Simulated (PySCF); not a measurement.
Gas-phase reaction: 2 WF5OH + WO3 + F2 = 3 WOF4 + H2O2

Method: PySCF energies (xtb for GFN2) plus ideal-gas RRHO corrections (1 bar). S°(298 K) at PBE0/def2-TZVP differs from the NASA 1993 table for H2O2 (-8 J/mol/K); whether the harmonic model or the table's entry is off was not settled. † marks an energy on the PBE0/def2-TZVP geometry and frequencies; other levels use their own. MP2 and CCSD(T) freeze the core. All species are closed-shell singlets. W: scalar-relativistic def2 core potential, no spin-orbit coupling. No R ln 2 is added for the mirror-image form of H2O2. WF5OH: computed as isolated molecules; such fragments, hydroxides, amides, oligomers or adducts are transient or little studied in the gas. MP2 isn't extrapolated to the basis-set limit; its ΔH°(298 K) is -652.8 kJ in def2-SVP and -667.0 kJ in def2-TZVPP. CCSD(T) isn't extrapolated to the basis-set limit. The harmonic model lacks anharmonicity and excited electronic states, which grow with temperature; levels with a mode under 35 cm⁻¹ are left out. Internal rotation in H2O2 is treated as a harmonic vibration of one conformer, which makes the entropy rough. Soft modes under 120 cm⁻¹ make the harmonic entropy rough for WF5OH, WOF4. Warning, large T1 diagnostic: WF5OH, WO3, WOF4 (CCSD(T)/def2-SVP†). Warning, point group unlike the PBE0 one: H2O2, WF5OH (GFN2-xTB).

ΔH° and ΔS° at 298 K: CCSD(T)/def2-SVP† -628 kJ, -35 J/K; GFN2-xTB -396 kJ, -14 J/K; MP2/def2-TZVPP† -667 kJ, -35 J/K; PBE/def2-TZVP† -587 kJ, -35 J/K.

Problem. With the heat capacities included, give log10 K (1 bar) at 600, 1000, 1200, 1400, 1600 K from CCSD(T)/def2-SVP†, GFN2-xTB, MP2/def2-TZVPP†, PBE/def2-TZVP†.

Solution. 
```csv
T (K),CCSD(T)/def2-SVP†,GFN2-xTB,MP2/def2-TZVPP†,PBE/def2-TZVP†
600,52.7,33.6,56.1,49.1
1000,30.6,19.5,32.7,28.5
1200,25.0,16.0,26.8,23.3
1400,21.1,13.4,22.5,19.6
1600,18.1,11.5,19.4,16.8
```
